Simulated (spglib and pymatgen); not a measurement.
```
CELL_PARAMETERS angstrom
      4.99048    -2.94710     0.00000
      4.99048     2.94710     0.00000
     -3.29083     0.00000     9.60123
ATOMIC_POSITIONS crystal
  Sc 0.49530 0.98590 0.50100
  Sc 0.98590 0.49530 0.00100
  Sc 0.74350 0.24050 0.25060
  Sc 0.24050 0.74350 0.75060
  Bi 0.04060 0.67940 0.36670
  Bi 0.67940 0.04060 0.86670
  Bi 0.94560 0.31320 0.63280
  Bi 0.31320 0.94560 0.13280
  O  0.69290 0.61190 0.37020
  O  0.61190 0.69290 0.87020
  O  0.81840 0.85640 0.66440
  O  0.85640 0.81840 0.16440
  O  0.25620 0.88460 0.58190
  O  0.88460 0.25620 0.08190
  O  0.72550 0.09770 0.42120
  O  0.09770 0.72550 0.92120
  O  0.09470 0.17170 0.83510
  O  0.17170 0.09470 0.33510
  O  0.35890 0.30970 0.13810
  O  0.30970 0.35890 0.63810
```

Question: Find the space group, the conventional cell and the occupied Wyckoff positions.

Answer: Monoclinic, point group m, Pearson symbol mS40; the primitive cell holds 20 atoms. Sites, in one of the equivalent choices of origin:

Space group Cc (No. 9); a = 9.981 Å, b = 5.894 Å, c = 10.150 Å, α = γ = 90.00°, β = 108.92°

| atom | site | symmetry | x | y | z |
|---|---|---|---|---|---|
| Sc | 4a | 1 | 0.2406 | 0.2547 | 0.0010 |
| Sc | 4a | 1 | 0.4920 | 0.7485 | 0.2506 |
| Bi | 4a | 1 | 0.3600 | 0.3194 | 0.3667 |
| Bi | 4a | 1 | 0.1294 | 0.1838 | 0.6328 |
| O | 4a | 1 | 0.1524 | 0.4595 | 0.3702 |
| O | 4a | 1 | 0.3374 | 0.4810 | 0.1644 |
| O | 4a | 1 | 0.0704 | 0.1858 | 0.0819 |
| O | 4a | 1 | 0.4116 | 0.6861 | 0.4212 |
| O | 4a | 1 | 0.1332 | 0.0385 | 0.8351 |
| O | 4a | 1 | 0.3343 | 0.0246 | 0.6381 |

The structure is the DFT-relaxed one (GGA, GGA+U or r2SCAN) of Materials Project entry mp-555313. By spglib and pymatgen, symprec 0.01 Å.
